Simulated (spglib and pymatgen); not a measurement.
```yaml
crystal:
  lattice:
    - [3.96028, 0.00000, 0.00000]
    - [0.00000, 3.96028, 0.00000]
    - [0.00000, 0.00000, 9.16852]
  atoms:
    - { symbol: Nd, position: [0.00000, 0.00000, 0.00000] }
    - { symbol: Bi, position: [0.50000, 0.50000, 0.71940] }
    - { symbol: Bi, position: [0.50000, 0.50000, 0.28060] }
    - { symbol: Cl, position: [0.00000, 0.00000, 0.50000] }
    - { symbol: O, position: [0.00000, 0.50000, 0.83930] }
    - { symbol: O, position: [0.00000, 0.50000, 0.16070] }
    - { symbol: O, position: [0.50000, 0.00000, 0.83930] }
    - { symbol: O, position: [0.50000, 0.00000, 0.16070] }
```

Convert this structure to an XYZ file.


```xyz
8
Lattice="3.9603 0.0000 0.0000 0.0000 3.9603 0.0000 0.0000 0.0000 9.1685" Properties=species:S:1:pos:R:3 pbc="T T T"
Nd     0.0000     0.0000     0.0000
Bi     1.9801     1.9801     6.5958
Bi     1.9801     1.9801     2.5727
Cl     0.0000     0.0000     4.5843
O      0.0000     1.9801     7.6951
O      0.0000     1.9801     1.4734
O      1.9801     0.0000     7.6951
O      1.9801     0.0000     1.4734
```

Structure: Materials Project mp-545529, relaxed with DFT. (spglib and pymatgen; tolerance 0.01 Å.)
